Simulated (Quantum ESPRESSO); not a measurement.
**Quadrupole interaction in Cs2RbGaCl6**

```
Cs2GaRbCl6
1.0
    0.00000     5.54384     5.54384
    5.54384     0.00000     5.54384
    5.54384     5.54384     0.00000
Cs Rb Ga Cl
2 1 1 6
Direct
  0.75000   0.75000   0.75000
  0.25000   0.25000   0.25000
  0.50000   0.50000   0.50000
  0.00000   0.00000   0.00000
  0.78328   0.21672   0.21672
  0.21672   0.78328   0.78328
  0.21672   0.78328   0.21672
  0.78328   0.21672   0.78328
  0.21672   0.21672   0.78328
  0.78328   0.78328   0.21672
```
The geometry is a computed Materials Project entry, not a measured one. It is Cs2RbGaCl6 in Fm-3m; whether this form has been observed was not checked. Stability against distortions was not tested.

Computed: field gradients by PBE PAW (JTH datasets; density from pw.x of a modified build of Quantum ESPRESSO, gradients reconstructed from it by a script), 25 Ha, k-mesh 4×4×4 through Γ.

```
site                          site symmetry  Vzz (a.u.)   η_Q  ∣C_Q∣ (MHz)
----------------------------  -------------  ----------  ----  -----------
Cs (atoms 1, 2)                        -43m           0     –    0 (¹³³Cs)
Rb (atom 3)                            m-3m           0     –     0 (⁸⁵Rb)
Ga (atom 4)                            m-3m           0     –     0 (⁶⁹Ga)
Cl (atoms 5, 6, 7, 8, 9, 10)            4mm       1.344  0.00  25.8 (³⁵Cl)
```

Quadrupole moments taken as inputs (sizes, barn, from the tables of PySCF and pymatgen): ¹³³Cs 0.00343, ⁸⁵Rb 0.276, ⁶⁹Ga 0.171, ³⁵Cl 0.0817.

Principal values are ordered |Vxx| ≤ |Vyy| ≤ |Vzz|, η = (Vxx − Vyy)/Vzz, and C_Q = eQVzz/h is given by its size. Cores are frozen. Against all-electron runs on small test molecules, this scheme's |Vzz| missed by −3 to −9 % on Cl.
